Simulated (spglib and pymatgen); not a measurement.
Space group P-4m2 (No. 115); a = b = 4.6101 Å, c = 10.2248 Å, α = β = γ = 90.00°

```json
[
 {"atom": "La", "site": "2g", "symmetry": "2mm.", "x": "0.0000", "y": "0.5000", "z": "0.2583"},
 {"atom": "Zn", "site": "1c", "symmetry": "-4m2", "x": "0.5000", "y": "0.5000", "z": "0.5000"},
 {"atom": "Bi", "site": "2g", "symmetry": "2mm.", "x": "0.5000", "y": "0.0000", "z": "0.3474"},
 {"atom": "Bi", "site": "1b", "symmetry": "-4m2", "x": "0.5000", "y": "0.5000", "z": "0.0000"},
 {"atom": "Bi", "site": "1a", "symmetry": "-4m2", "x": "0.0000", "y": "0.0000", "z": "0.0000"}
]
```

Task: Decompose the zone-centre vibrations into irreducible representations and say which are IR or Raman active.

Result: Point group -42m, 7 atoms in the primitive cell, 21 modes. Γ = 2A1 + 5B2 + 7E. Acoustic: B2 + E. IR active: 4B2 + 6E. Raman active: 2A1 + 4B2 + 6E. Silent: none. (Labels as in phonopy's character tables, standard setting.)

Structure: Materials Project mp-1223052, relaxed with DFT. Worked out with spglib and pymatgen to 0.01 Å.
